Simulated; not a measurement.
A set of related cells and their volume per atom.

Cell A: SiP2 (Pbam), 24 atoms in the cell; this is a cell whose start was taken from, or built on, an entry of a structure database, and that this text hasn't matched to a measured one, k-point mesh 10×4×3 on the run's own vectors.
```xyz
24
Lattice="0.0000 0.0000 3.4430 9.4595 0.0000 0.0000 0.0000 13.8955 0.0000" Properties=species:S:1:pos:R:3 pbc="T T T"
Si     5.5225    11.9649     0.0000
Si     3.9370     1.9307     0.0000
Si     0.7928     8.8784     0.0000
Si     8.6668     5.0171     0.0000
Si     7.5625    10.2003     1.7215
Si     1.8970     3.6952     1.7215
Si     2.8328    10.6429     1.7215
Si     6.6268     3.2526     1.7215
P      6.1528     9.8134     0.0000
P      3.3067     4.0821     0.0000
P      1.4231    11.0298     0.0000
P      8.0365     2.8657     0.0000
P      7.3467    13.3176     0.0000
P      2.1128     0.5779     0.0000
P      2.6169     7.5257     0.0000
P      6.8426     6.3698     0.0000
P      8.4688    12.3493     1.7215
P      0.9907     1.5462     1.7215
P      3.7390     8.4939     1.7215
P      5.7205     5.4016     1.7215
P      8.8995     8.3696     1.7215
P      0.5600     5.5259     1.7215
P      4.1698    12.4737     1.7215
P      5.2898     1.4219     1.7215
```

Cell B: SiP2 (Pa-3), 12 atoms in the cell, k-point mesh 6×6×6 on the run's own vectors.
```yaml
crystal:
  lattice:
    - [5.66869, 0.00000, 0.00000]
    - [0.00000, 5.66869, 0.00000]
    - [0.00000, 0.00000, 5.66869]
  atoms:
    - { symbol: Si, position: [0.00000, 0.50000, 0.50000] }
    - { symbol: Si, position: [0.50000, 0.50000, 0.00000] }
    - { symbol: Si, position: [0.50000, 0.00000, 0.50000] }
    - { symbol: Si, position: [0.00000, 0.00000, 0.00000] }
    - { symbol: P, position: [0.60985, 0.60985, 0.60985] }
    - { symbol: P, position: [0.39015, 0.39015, 0.39015] }
    - { symbol: P, position: [0.89015, 0.39015, 0.10985] }
    - { symbol: P, position: [0.10985, 0.60985, 0.89015] }
    - { symbol: P, position: [0.10985, 0.89015, 0.39015] }
    - { symbol: P, position: [0.89015, 0.10985, 0.60985] }
    - { symbol: P, position: [0.39015, 0.10985, 0.89015] }
    - { symbol: P, position: [0.60985, 0.89015, 0.10985] }
```

Plane-wave PAW calculations with the program, its PAW set soft_1. Each column's cells are at rest at that level. The structures are the rest points that the relaxations reached, not proven lowest. Larger cells are relaxed from a start prepared with the learned potential CHGNet, on a coarser mesh till forces fall under 0.03 eV/Å, which some starts already meet. The meshes named are those of the closing points.

Values (Å³):

| system | PBE+D3(BJ) | r2SCAN+D4 (own geometry) |
|---|---|---|
| A | 18.86 | 20.67 |
| B | 15.18 | 15.45 |

With PBE+D3(BJ) the value of A exceeds that of B by 3.68 Å³. With r2SCAN+D4 (own geometry) the value of A exceeds that of B by 5.22 Å³.
